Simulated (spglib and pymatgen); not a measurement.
Space group R-3m, hexagonal axes (No. 166); a = 4.095 Å, b = 4.095 Å, c = 24.258 Å, α = 90.00°, β = 90.00°, γ = 120.00°

```
atom  site  symmetry       x       y       z
----  ----  --------  ------  ------  ------
Cs      3a       -3m  0.0000  0.0000  0.0000
Tb      3b       -3m  0.0000  0.0000  0.5000
S       6c        3m  0.0000  0.0000  0.2274
```

Problem. Compute the powder pattern for Cu Kα radiation (λ = 1.54184 Å).

Solution. Simulated powder pattern, Cu Kα, λ = 1.54184 Å (kinematic, ideal powder, no thermal factors, no anomalous dispersion; the 30 strongest lines at most, above 1 %, up to 2θ = 90°):

```json
[
 {"2θ (°)": "10.94", "d (Å)": "8.086", "I/Imax (%)": "8.5", "hkl": "(0003)"},
 {"2θ (°)": "21.98", "d (Å)": "4.043", "I/Imax (%)": "33", "hkl": "(0006)"},
 {"2θ (°)": "26.18", "d (Å)": "3.404", "I/Imax (%)": "54", "hkl": "(0 1 -1 2)"},
 {"2θ (°)": "29.17", "d (Å)": "3.061", "I/Imax (%)": "100", "hkl": "(1 0 -1 4)"},
 {"2θ (°)": "36.24", "d (Å)": "2.479", "I/Imax (%)": "3.4", "hkl": "(1 0 -1 7)"},
 {"2θ (°)": "39.08", "d (Å)": "2.305", "I/Imax (%)": "38", "hkl": "(0 1 -1 8)"},
 {"2θ (°)": "44.23", "d (Å)": "2.048", "I/Imax (%)": "33", "hkl": "(1 1 -2 0)"},
 {"2θ (°)": "44.84", "d (Å)": "2.022", "I/Imax (%)": "6.7", "hkl": "(0 0 0 12)"},
 {"2θ (°)": "45.29", "d (Å)": "2.002", "I/Imax (%)": "20", "hkl": "(1 0 -1 10)"},
 {"2θ (°)": "45.71", "d (Å)": "1.985", "I/Imax (%)": "1.6", "hkl": "(1 1 -2 3)"},
 {"2θ (°)": "48.62", "d (Å)": "1.873", "I/Imax (%)": "1.8", "hkl": "(0 1 -1 11)"},
 {"2θ (°)": "49.93", "d (Å)": "1.827", "I/Imax (%)": "23", "hkl": "(1 1 -2 6)"},
 {"2θ (°)": "52.13", "d (Å)": "1.755", "I/Imax (%)": "8.7", "hkl": "(2 0 -2 2)"},
 {"2θ (°)": "53.87", "d (Å)": "1.702", "I/Imax (%)": "17", "hkl": "(0 2 -2 4)"},
 {"2θ (°)": "59.36", "d (Å)": "1.557", "I/Imax (%)": "11", "hkl": "(0 1 -1 14)"},
 {"2θ (°)": "60.48", "d (Å)": "1.531", "I/Imax (%)": "10", "hkl": "(2 0 -2 8)"},
 {"2θ (°)": "64.81", "d (Å)": "1.439", "I/Imax (%)": "13", "hkl": "(1 1 -2 12)"},
 {"2θ (°)": "65.17", "d (Å)": "1.432", "I/Imax (%)": "6.6", "hkl": "(0 2 -2 10)"},
 {"2θ (°)": "67.15", "d (Å)": "1.394", "I/Imax (%)": "4.8", "hkl": "(1 0 -1 16)"},
 {"2θ (°)": "69.78", "d (Å)": "1.348", "I/Imax (%)": "2.6", "hkl": "(0 0 0 18)"},
 {"2θ (°)": "70.71", "d (Å)": "1.332", "I/Imax (%)": "7.0", "hkl": "(1 2 -3 2)"},
 {"2θ (°)": "72.17", "d (Å)": "1.309", "I/Imax (%)": "14", "hkl": "(2 1 -3 4)"},
 {"2θ (°)": "76.93", "d (Å)": "1.239", "I/Imax (%)": "5.1", "hkl": "(2 0 -2 14)"},
 {"2θ (°)": "77.92", "d (Å)": "1.226", "I/Imax (%)": "10", "hkl": "(1 2 -3 8)"},
 {"2θ (°)": "81.40", "d (Å)": "1.182", "I/Imax (%)": "5.6", "hkl": "(3 0 -3 0)"},
 {"2θ (°)": "82.16", "d (Å)": "1.173", "I/Imax (%)": "7.0", "hkl": "(2 1 -3 10)"},
 {"2θ (°)": "83.98", "d (Å)": "1.152", "I/Imax (%)": "2.6", "hkl": "(0 2 -2 16)"},
 {"2θ (°)": "84.40", "d (Å)": "1.148", "I/Imax (%)": "2.2", "hkl": "(0 1 -1 20)"},
 {"2θ (°)": "85.60", "d (Å)": "1.135", "I/Imax (%)": "5.0", "hkl": "(3 0 -3 6)+(0 3 -3 6)"},
 {"2θ (°)": "86.44", "d (Å)": "1.126", "I/Imax (%)": "9.2", "hkl": "(1 1 -2 18)"}
]
```

Structure: Materials Project mp-9085, relaxed with DFT. Analysis: spglib and pymatgen, 0.01 Å.
